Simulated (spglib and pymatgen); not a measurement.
Na$_{2}$Ti$_{9}$O$_{19}$: a form to analyse

```cif
data_Na4O38Ti18
_chemical_formula_sum 'Na4 Ti18 O38'
_space_group_name_H-M_alt 'C2/m'
_space_group_IT_number 12
_space_group_name_Hall '-C 2y'
_cell_length_a 12.29187
_cell_length_b 3.80903
_cell_length_c 15.79824
_cell_angle_alpha 90.000
_cell_angle_beta 104.737
_cell_angle_gamma 90.000
loop_
_space_group_symop_operation_xyz
  'x, y, z'
  '-x, -y, -z'
  '-x, y, -z'
  'x, -y, z'
  'x+1/2, y+1/2, z'
  '-x+1/2, -y+1/2, -z'
  '-x+1/2, y+1/2, -z'
  'x+1/2, -y+1/2, z'
loop_
_atom_site_label
_atom_site_type_symbol
_atom_site_symmetry_multiplicity
_atom_site_Wyckoff_symbol
_atom_site_fract_x
_atom_site_fract_y
_atom_site_fract_z
_atom_site_occupancy
Na1 Na 4 i 0.32280 0.00000 0.50850 1
Ti1 Ti 4 i 0.18730 0.00000 0.11750 1
Ti2 Ti 4 i 0.08490 0.00000 0.29520 1
Ti3 Ti 4 i 0.10810 0.00000 0.88170 1
Ti4 Ti 4 i 0.21170 0.00000 0.70680 1
Ti5 Ti 2 c 0.50000 0.50000 0.50000 1
O1 O 4 i 0.24940 0.00000 0.26900 1
O2 O 4 i 0.12630 0.00000 0.00240 1
O3 O 4 i 0.07310 0.00000 0.74160 1
O4 O 4 i 0.35240 0.00000 0.11670 1
O5 O 4 i 0.10040 0.00000 0.41490 1
O6 O 4 i 0.12450 0.50000 0.29410 1
O7 O 4 i 0.15160 0.00000 0.58960 1
O8 O 4 i 0.22750 0.50000 0.14240 1
O9 O 2 d 0.00000 0.50000 0.50000 1
O10 O 4 i 0.04910 0.00000 0.15340 1
```

Task: Compute the powder pattern for Cu Kα radiation (λ = 1.54184 Å).

Result: Simulated powder pattern, Cu Kα, λ = 1.54184 Å (kinematic, ideal powder, no thermal factors, no anomalous dispersion; the 30 strongest lines at most, above 1 %, up to 2θ = 90°):

```csv
2θ (°),d (Å),I/Imax (%),hkl
11.58,7.639,20,(002)
14.90,5.944,11,(200)
17.33,5.117,12,(201)
17.41,5.093,9.7,(003)
21.15,4.202,16,(202)
24.54,3.627,100,(110)
28.04,3.182,10,(112)
29.23,3.056,68,(005)
29.34,3.044,19,(-4 0 2)
30.73,2.909,12,(-4 0 3)
32.11,2.787,7.0,(401)
33.15,2.702,11,(-4 0 4)
34.18,2.623,11,(311)
34.26,2.618,13,(-3 1 3)
35.07,2.558,6.9,(402)
36.68,2.450,12,(312)
36.79,2.443,10,(-3 1 4)
41.37,2.183,17,(007)
44.21,2.049,30,(-6 0 2)
47.76,1.905,45,(020)
50.44,1.809,9.1,(117)+(602)
53.74,1.706,9.7,(603)
54.02,1.698,8.9,(-6 0 7)+(009)
55.05,1.668,9.4,(-4 0 9)+(223)
56.98,1.616,17,(025)
57.85,1.594,23,(-7 1 2)
58.47,1.578,12,(317)
58.68,1.573,8.7,(-3 1 9)
65.19,1.431,6.9,(-7 1 7)
67.10,1.395,13,(-6 2 2)
```

Structure: Materials Project mp-650929, relaxed with DFT. (spglib and pymatgen; tolerance 0.01 Å.)
